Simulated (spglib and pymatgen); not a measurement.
```yaml
crystal:
  lattice:
    - [0.00000, 3.48061, 3.48061]
    - [3.48061, 0.00000, 3.48061]
    - [3.48061, 3.48061, 0.00000]
  atoms:
    - { symbol: Lu, position: [0.25000, 0.25000, 0.25000] }
    - { symbol: Cd, position: [0.00000, 0.00000, 0.00000] }
    - { symbol: Ni, position: [0.62566, 0.12302, 0.62566] }
    - { symbol: Ni, position: [0.62566, 0.62566, 0.12302] }
    - { symbol: Ni, position: [0.62566, 0.62566, 0.62566] }
    - { symbol: Ni, position: [0.12302, 0.62566, 0.62566] }
```

Task: Give it as an XYZ file.

Result: 
```xyz
6
Lattice="0.0000 3.4806 3.4806 3.4806 0.0000 3.4806 3.4806 3.4806 0.0000" Properties=species:S:1:pos:R:3 pbc="T T T"
Lu     1.7403     1.7403     1.7403
Cd     0.0000     0.0000     0.0000
Ni     2.6059     4.3554     2.6059
Ni     2.6059     2.6059     4.3554
Ni     4.3554     4.3554     4.3554
Ni     4.3554     2.6059     2.6059
```

The structure is the DFT-relaxed one (GGA, GGA+U or r2SCAN) of Materials Project entry mp-1077095. Worked out with spglib and pymatgen to 0.01 Å.
